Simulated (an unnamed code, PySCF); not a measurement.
Isomers of C4H8: 1 is CC(C)=C, 2 is C1CCC1; one conformer of each (the lowest of an xTB search), B3LYP-D3(BJ)/def2-TZVP minima.
Isomer 1 (charge 0, multiplicity 1):
```xyz
12

C      0.93477    -1.13601    -0.48096
C      0.13146    -0.15976    -0.06762
C     -1.36357    -0.25394    -0.17458
C      0.65951     1.10955     0.53686
H      0.54202    -2.04718    -0.91524
H      2.01181    -1.05639    -0.39886
H     -1.67913    -1.19777    -0.61813
H     -1.82965    -0.16300     0.81141
H     -1.76110     0.56367    -0.78383
H      0.27074     1.24746     1.55054
H      1.74809     1.11387     0.58284
H      0.33505     1.97951    -0.04241
```
Isomer 2 (charge 0, multiplicity 1):
```xyz
12

C     -1.076    -0.150    -0.069
C      0.179    -0.997    -0.398
C      1.042     0.080     0.306
C     -0.144     1.067     0.161
H     -1.846    -0.063    -0.835
H     -1.546    -0.475     0.860
H      0.372    -1.026    -1.472
H      0.221    -2.015    -0.011
H      1.990     0.354    -0.156
H      1.225    -0.174     1.351
H     -0.364     1.724     1.002
H     -0.051     1.675    -0.740
```

No zero-point or thermal terms.

Run with the unnamed code (Gaussian orbitals); PySCF for the dispersion terms. Each number belongs to the level named beside it.

Question: Estimate the electronic energy of isomer 2 less that of isomer 1 that CAM-B3LYP/def2-TZVPP returns for this input.

Answer: 41 kJ/mol

Question: Predict the electronic energy of isomer 2 less that of isomer 1 from BLYP-D4/def2-TZVPP.

Answer: 56 kJ/mol

Question: What electronic energy of isomer 2 less that of isomer 1 does HF/cc-pVDZ give?

Answer: 44 kJ/mol

The unnamed code is a program for electronic structure.
